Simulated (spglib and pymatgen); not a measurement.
Simulated powder pattern, Cu Kα1, λ = 1.54056 Å (kinematic, ideal powder, no thermal factors, no anomalous dispersion; the 14 strongest lines at most, above 1 %, up to 2θ = 90°):

| 2θ (°) | I/Imax (%) |
|---|---|
| 21.31 | 2.2 |
| 30.32 | 2.0 |
| 37.35 | 100 |
| 43.40 | 49 |
| 48.84 | 1.2 |
| 63.06 | 31 |
| 75.64 | 36 |
| 79.65 | 10 |

Task: Pick the candidate that matches the pattern.
A) PdCl2, P2/m (No. 10), a = 4.3703 Å, b = 3.4202 Å, c = 11.8752 Å, α = γ = 90.00°, β = 93.16°
B) PdF4, Fdd2 (No. 43), a = 9.1943 Å, b = 9.4158 Å, c = 5.7236 Å, α = β = γ = 90.00°
C) Eu3Pd2, R-3, hexagonal axes (No. 148), a = b = 9.1482 Å, c = 17.3132 Å, α = β = 90.00°, γ = 120.00°
D) EuPd3, Pm-3m (No. 221), a = b = c = 4.1662 Å, α = β = γ = 90.00°

Result: D, EuPd3, Pm-3m (No. 221), a = b = c = 4.1662 Å, α = β = γ = 90.00°

Other candidates: PdCl2, DFT-relaxed, Materials Project mp-1018888; Eu3Pd2, DFT-relaxed, Materials Project mp-1105286; PdF4, DFT-relaxed, Materials Project mp-13868.

Coordinates from mp-636279 of the Materials Project (computed, not measured). Worked out with spglib and pymatgen to 0.01 Å.
